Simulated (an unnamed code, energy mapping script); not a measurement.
# VBr2O monolayer: exchange couplings from total energies, part 3 of 3

How strongly do the moments of VBr2O monolayer couple under PBE+U (3.2 eV)? The plan is to run several orders and fit a Heisenberg model.

PBE with U = 3.2 eV on V d, ortho-atomic projectors; plane waves, U on orthogonalised atomic orbitals unless named otherwise, collinear spin, no spin–orbit coupling.

So far. Step 9 (Run 6 (compensated +−; cell C, 8 atoms)): The run ends antiferromagnetic, 12.92 meV a magnetic atom above the parallel order of its cell. Step 10 (Order 7: parallel, cell D of 12 atoms): The run ends ferromagnetic. For each magnetic atom its energy differs from the parallel run of the first cell by 0.00 meV, an error that one common reference would have brought in.

**11. Run 8 (uncompensated ++−; cell D, 12 atoms)**

This order reverses 0 of the 2 neighbours at 3.60 Å, 1.33 of the 2 neighbours at 3.67 Å and 2.67 of the 4 neighbours at 5.14 Å, counted for an average magnetic atom.

File input.yaml:

```yaml
crystal:
  lattice:
    - [11.001659904, 0.001456128, 0.0]
    - [-0.000477, 3.603933095, 0.0]
    - [0.0, 0.0, 18.539602]
  atoms:
    - { symbol: V, position: [0.0, 0.0, 0.5], spin: 2.0 }
    - { symbol: V, position: [0.333333333, 0.0, 0.5], spin: 2.0 }
    - { symbol: V, position: [0.666666667, 0.0, 0.5], spin: -2.0 }
    - { symbol: Br, position: [0.166666667, 0.0, 0.595461] }
    - { symbol: Br, position: [0.5, 0.0, 0.595461] }
    - { symbol: Br, position: [0.833333333, 0.0, 0.595461] }
    - { symbol: Br, position: [0.166666667, 0.0, 0.404539] }
    - { symbol: Br, position: [0.5, 0.0, 0.404539] }
    - { symbol: Br, position: [0.833333333, 0.0, 0.404539] }
    - { symbol: O, position: [0.0, 0.5, 0.5] }
    - { symbol: O, position: [0.333333333, 0.5, 0.5] }
    - { symbol: O, position: [0.666666667, 0.5, 0.5] }
magnetization:
  spin_polarized: true
kpoints:
  mp_grid: { grid: [3, 7, 1] }
hamiltonian:
  xc: pbe
  hubbard:
    sites:
      - { species: V, l: d, u_eff: 3.2 }
      - { site: 0, l: d, u_eff: 3.2, starting_ns: [{ spin: up, occupation_matrix: v1_major }, { spin: down, occupation_matrix: v1_minor }] }
      - { site: 1, l: d, u_eff: 3.2, starting_ns: [{ spin: up, occupation_matrix: v1_major }, { spin: down, occupation_matrix: v1_minor }] }
      - { site: 2, l: d, u_eff: 3.2, starting_ns: [{ spin: up, occupation_matrix: v1_minor }, { spin: down, occupation_matrix: v1_major }] }
    projectors: ortho-atomic
    occupation_matrices:
      v1_major:
        matrix:
          - [0.84, 0.0, 0.0, -0.266, 0.0]
          - [0.0, 0.347, 0.0, 0.0, 0.0]
          - [0.0, 0.0, 0.31, 0.0, 0.0]
          - [-0.266, 0.0, 0.0, 0.532, 0.0]
          - [0.0, 0.0, 0.0, 0.0, 0.307]
      v1_minor:
        matrix:
          - [0.115, 0.0, 0.0, 0.115, 0.0]
          - [0.0, 0.284, 0.0, 0.0, 0.0]
          - [0.0, 0.0, 0.188, 0.0, 0.0]
          - [0.115, 0.0, 0.0, 0.255, 0.0]
          - [0.0, 0.0, 0.0, 0.0, 0.191]
scf:
  occupations: { method: fermi_dirac, width: 0.05 }
output:
  eigenvalues: true
```

Started as:

```console
dft run input.yaml --threads 4 --pin off --max-ram 8192MiB --backend cpu --events-out ev --progress --plain --runs-dir out
```

Numbers of over 12 decimals in the logs are rounded to 6 here.

Output:

```text
[...]
Crystal: 12 atoms, lattice volume = 735.081 Å³
Basis set: ecut = 420 eV, 14265 PW (Γ)
Bands: 65, of which v1, the nominal top of the filled ones, is band 50 counted from 1 (49 counted from 0)
Symmetry: 4 space group operations
k-points: 11 of 21
[...]
Starting moments: Σ|m| = 6 μB on 3 of 12 sites
[...]
k-point 1 ↑: bands = [... 46 lower, -3.0128, -2.9768, -2.9743, -2.9684, -1.4707, -1.4639, -1.4006, -1.3687, ... 11 higher]
  k-point 2 ↑: bands = [... 46 lower, -3.6285, -3.4037, -3.3742, -3.2758, -0.5803, -0.5512, -0.5212, -0.5120, ... 11 higher]
  k-point 10 ↓: bands = [... 46 lower, -3.0211, -2.9626, -2.9586, -1.4539, -1.4294, -0.4530, -0.4475, -0.3795, ... 11 higher]
Occupation matrices written to <dir>
[key lines of the parts left out:]
SCF converged after 18 iterations
Magnetization: 1.0002 μB (50.0001 up, 48.9999 down)
Free energy (F): -27139.538533 eV
Fermi energy:    -2.325932 eV
```

The job ended after 31 s (4 threads of Arm Neoverse V1, shared host; peak memory 2.1 GiB; 2 min of CPU time).

The run ends ferrimagnetic, 1.38 meV a magnetic atom above the parallel order of its cell.

**12. Run 9 (parallel; cell E, 12 atoms)**

The parallel order again, as the reference for this cell.

This run holds the same structure in another cell (a 11.002 → 5.142 Å, b 3.604 → 10.812 Å, γ 90.0 → 45.5°).

File input.yaml:

```yaml
crystal:
  lattice:
    - [3.666742968, 3.604418471, 0.0]
    - [-0.001431, 10.811799285, 0.0]
    - [0.0, 0.0, 18.539602]
  atoms:
    - { symbol: V, position: [0.0, 0.0, 0.5], spin: 2.0 }
    - { symbol: V, position: [0.0, 0.333333333, 0.5], spin: 2.0 }
    - { symbol: V, position: [0.0, 0.666666667, 0.5], spin: 2.0 }
    - { symbol: Br, position: [0.5, 0.833333333, 0.595461] }
    - { symbol: Br, position: [0.5, 0.166666667, 0.595461] }
    - { symbol: Br, position: [0.5, 0.5, 0.595461] }
    - { symbol: Br, position: [0.5, 0.833333333, 0.404539] }
    - { symbol: Br, position: [0.5, 0.166666667, 0.404539] }
    - { symbol: Br, position: [0.5, 0.5, 0.404539] }
    - { symbol: O, position: [0.0, 0.166666667, 0.5] }
    - { symbol: O, position: [0.0, 0.5, 0.5] }
    - { symbol: O, position: [0.0, 0.833333333, 0.5] }
magnetization:
  spin_polarized: true
kpoints:
  mp_grid: { grid: [7, 4, 1] }
hamiltonian:
  xc: pbe
  hubbard:
    sites:
      - { species: V, l: d, u_eff: 3.2 }
      - { site: 0, l: d, u_eff: 3.2, starting_ns: [{ spin: up, occupation_matrix: v1_major }, { spin: down, occupation_matrix: v1_minor }] }
      - { site: 1, l: d, u_eff: 3.2, starting_ns: [{ spin: up, occupation_matrix: v1_major }, { spin: down, occupation_matrix: v1_minor }] }
      - { site: 2, l: d, u_eff: 3.2, starting_ns: [{ spin: up, occupation_matrix: v1_major }, { spin: down, occupation_matrix: v1_minor }] }
    projectors: ortho-atomic
    occupation_matrices:
      v1_major:
        matrix:
          - [0.84, 0.0, 0.0, -0.266, 0.0]
          - [0.0, 0.347, 0.0, 0.0, 0.0]
          - [0.0, 0.0, 0.31, 0.0, 0.0]
          - [-0.266, 0.0, 0.0, 0.532, 0.0]
          - [0.0, 0.0, 0.0, 0.0, 0.307]
      v1_minor:
        matrix:
          - [0.115, 0.0, 0.0, 0.115, 0.0]
          - [0.0, 0.284, 0.0, 0.0, 0.0]
          - [0.0, 0.0, 0.188, 0.0, 0.0]
          - [0.115, 0.0, 0.0, 0.255, 0.0]
          - [0.0, 0.0, 0.0, 0.0, 0.191]
scf:
  occupations: { method: fermi_dirac, width: 0.05 }
output:
  eigenvalues: true
```

Output:

```text
[...]
Crystal: 12 atoms, lattice volume = 735.081 Å³
Basis set: ecut = 420 eV, 14393 PW (Γ)
Bands: 65, of which v1, the nominal top of the filled ones, is band 50 counted from 1 (49 counted from 0)
Symmetry: 12 space group operations
[...]
k-points: 15 of 28
[...]
Starting moments: Σ|m| = 6 μB on 3 of 12 sites
[...]
k-point 1 ↑: bands = [... 46 lower, -3.3542, -3.3227, -3.2972, -3.1085, -2.9363, -1.8404, -1.4031, -0.7835, ... 11 higher]
  k-point 2 ↑: bands = [... 46 lower, -3.7030, -3.1484, -3.1484, -2.9218, -2.9218, -1.3319, -1.3319, -1.2600, ... 11 higher]
  k-point 14 ↓: bands = [... 46 lower, -3.1029, -2.8434, -0.8279, -0.4508, 0.1389, 0.1713, 0.2824, 0.3073, ... 11 higher]
Occupation matrices written to <dir>
[key lines of the parts left out:]
SCF converged after 19 iterations
Magnetization: 3.0004 μB (51.0002 up, 47.9998 down)
Free energy (F): -27139.542073 eV
Fermi energy:    -2.411197 eV
```

Run time: 44 s. Hardware: 4 threads; peak memory 2.4 GiB.

The run ends ferromagnetic. For each magnetic atom its energy differs from the parallel run of the first cell by 0.23 meV, an error that one common reference would have brought in.

**13. Order 10: uncompensated ++−, cell E of 12 atoms**

This order reverses 1.33 of the 2 neighbours at 3.60 Å, 1.33 of the 2 neighbours at 3.67 Å and 1.33 of the 4 neighbours at 5.14 Å, counted for an average magnetic atom.

Edit input.yaml of step 12 so:

```diff
@@ -8,3 +8,3 @@
     - { symbol: V, position: [0.0, 0.333333333, 0.5], spin: 2.0 }
-    - { symbol: V, position: [0.0, 0.666666667, 0.5], spin: 2.0 }
+    - { symbol: V, position: [0.0, 0.666666667, 0.5], spin: -2.0 }
     - { symbol: Br, position: [0.5, 0.833333333, 0.595461] }
@@ -29,3 +29,3 @@
       - { site: 1, l: d, u_eff: 3.2, starting_ns: [{ spin: up, occupation_matrix: v1_major }, { spin: down, occupation_matrix: v1_minor }] }
-      - { site: 2, l: d, u_eff: 3.2, starting_ns: [{ spin: up, occupation_matrix: v1_major }, { spin: down, occupation_matrix: v1_minor }] }
+      - { site: 2, l: d, u_eff: 3.2, starting_ns: [{ spin: up, occupation_matrix: v1_minor }, { spin: down, occupation_matrix: v1_major }] }
     projectors: ortho-atomic
```

Output:

```text
[...]
Crystal: 12 atoms, lattice volume = 735.081 Å³
Basis set: ecut = 420 eV, 14393 PW (Γ)
Bands: 65, of which v1, the nominal top of the filled ones, is band 50 counted from 1 (49 counted from 0)
Symmetry: 4 space group operations
[...]
k-points: 15 of 28
[...]
Starting moments: Σ|m| = 6 μB on 3 of 12 sites
[...]
k-point 1 ↑: bands = [... 46 lower, -3.3736, -3.3190, -3.1106, -2.9686, -1.6092, -1.2201, -0.5505, -0.4904, ... 11 higher]
  k-point 2 ↑: bands = [... 46 lower, -3.2462, -3.1886, -2.9737, -2.9515, -1.3260, -1.2302, -0.8618, -0.7684, ... 11 higher]
  k-point 14 ↓: bands = [... 46 lower, -3.2392, -3.1021, -2.8118, -1.3723, -0.9849, -0.2598, -0.1034, -0.0928, ... 11 higher]
Occupation matrices written to <dir>
[key lines of the parts left out:]
SCF converged after 19 iterations
Magnetization: 1.0000 μB (50.0000 up, 49.0000 down)
Free energy (F): -27139.514292 eV
Fermi energy:    -2.265458 eV
```

It took 41 s on 4 threads; peak memory 2.4 GiB; 2.7 min of CPU time.

The run ends ferrimagnetic, 9.21 meV a magnetic atom above the parallel order of its cell.

**14. Mapping onto a Heisenberg model**

Each energy difference is a sum of couplings weighted by the pairs that the order reverses. A few near shells are fitted to the differences by least squares. Energies are those extrapolated to zero occupation width, not the free energies F.

The orders that converged (zero: parallel moments in the same cell):

| order | atoms | energy (meV a magnetic atom) | moments (μB) | moments kept as typed | opposed neighbours at 3.60, 3.67, 5.14 Å |
| --- | --- | --- | --- | --- | --- |
| parallel in cell A | 8 | 0.00 | 0.89 | yes | 0, 0, 0 |
| compensated +− in cell A | 8 | 11.97 | 0.83 | yes | 2, 0, 4 |
| parallel in cell B | 8 | 0.00 | 0.89 | yes | 0, 0, 0 |
| compensated +− in cell B | 8 | 3.35 | 0.86 | yes | 0, 2, 4 |
| parallel in cell C | 8 | 0.00 | 0.89 | yes | 0, 0, 0 |
| compensated +− in cell C | 8 | 12.92 | 0.81 | yes | 2, 2, 0 |
| parallel in cell D | 12 | 0.00 | 0.89 | yes | 0, 0, 0 |
| uncompensated ++− in cell D | 12 | 1.38 | 0.87 to 0.88 | yes | 0, 1.33, 2.67 |
| parallel in cell E | 12 | 0.00 | 0.89 | yes | 0, 0, 0 |
| uncompensated ++− in cell E | 12 | 9.21 | 0.80 to 0.84 | yes | 1.33, 1.33, 1.33 |

The Heisenberg fit (each pair counts twice, positive J is ferromagnetic):

| pair | distance (Å) | neighbours | J (meV) |
| --- | --- | --- | --- |
| V–V | 3.60 | 2 | 2.74 |
| V–V | 3.67 | 2 | 0.488 |
| V–V | 5.14 | 4 | 0.125 |
| V–V | 7.21 | 2 | 0.0970 |

These orders cannot tell some unfitted shells from fitted ones: the value at 3.67 Å holds J(3.67) + 2 J(8.09) and the value at 7.21 Å holds J(7.21) − J(8.09); other unfitted shells add to the values wholly or in part.

Adding the shell at 7.33 Å gives 2.7, 0.54, 0.15, 0.39 and -0.32 meV, an exact solve that tests nothing.

**15. Summary of results**

```json
{"lowest order tried": "parallel", "largest fitted value (a combination of shells), V–V at 3.60 Å": "2.74 meV"}
```

Of the orders tried, VBr2O monolayer prefers parallel moments under PBE+U (3.2 eV). The largest fitted coupling is the V–V pair at 3.60 Å, ferromagnetic at 2.7 meV, across a ligand at about 180°. The orders also reverse pairs at 7.33, 8.09 and 8.17 Å, which are not fitted, so the fitted values hold their part too. With 5 differences for 4 couplings the fit misses by 0.59 meV at most, a small part of the spread. In the fitted orders moments change by up to 9.5 % against the parallel run of the same cell, so the mapping is rough. The program narrowed the symmetry for the carried occupation matrices. Where that marks an ordered orbital filling, bonds of one length need not share one coupling; each fitted J is a mean over the bonds that the orders reverse.

[Logs and program files are shortened in this print: banners, set-up blocks, solver, clock and traceback lines can be left out without a mark of their own.]

[Logs are printed without paths, hosts, clocks, repeated set-up lines and the standing remarks that a program may print on its own settings, such as how far it seeks lower states.]

[Hosts, paths, dates, database ids (printed as entryN), source tags and the programs' standing remarks are cut or masked in the printed files.]

[Where a cell is said to come from a database of computed structures, the database is the Materials Project.]
